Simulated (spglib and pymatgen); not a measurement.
SmMnGe2: one structure

Space group Cmcm (No. 63); a = 4.412 Å, b = 16.139 Å, c = 4.472 Å, α = 90.00°, β = 90.00°, γ = 90.00°

```tsv
atom	site	symmetry	x	y	z
Sm	4c	m2m	0.0000	0.1045	0.2500
Mn	4c	m2m	0.0000	0.3081	0.2500
Ge	4c	m2m	0.0000	0.4553	0.2500
Ge	4c	m2m	0.0000	0.7466	0.2500
```

Question: Compute the powder pattern for Ag Kα radiation (λ = 0.560885 Å).

Answer: Simulated powder pattern, Ag Kα, λ = 0.560885 Å (kinematic, ideal powder, no thermal factors, no anomalous dispersion; the 30 strongest lines at most, above 1 %, up to 2θ = 30°):

```csv
2θ (°),I/Imax (%),hkl
8.22,9.6,(021)
9.43,4.1,(130)
10.44,19,(111)
11.87,100,(131)
11.97,9.9,(060)
12.36,38,(150)
13.98,26,(061)
14.41,32,(002)
14.61,31,(200)
16.79,3.5,(221)
17.54,11,(081)
18.77,6.0,(062)
18.93,5.9,(260)
19.03,23,(152)
19.44,8.4,(190)
20.27,18,(261)
20.57,23,(202)
20.75,7.0,(191)
22.90,9.7,(281)
23.69,15,(133)
23.87,5.9,(262)
23.94,14,(331)
24.19,5.5,(350)
24.28,8.5,(192)
24.36,12,(1 11 1)
24.84,4.8,(063)
28.27,6.6,(352)+(2 12 0)
28.94,5.8,(263)
29.05,3.9,(004)
29.46,3.7,(400)
```

Structure: Materials Project mp-1095161, relaxed with DFT. Analysis: spglib and pymatgen, 0.01 Å.
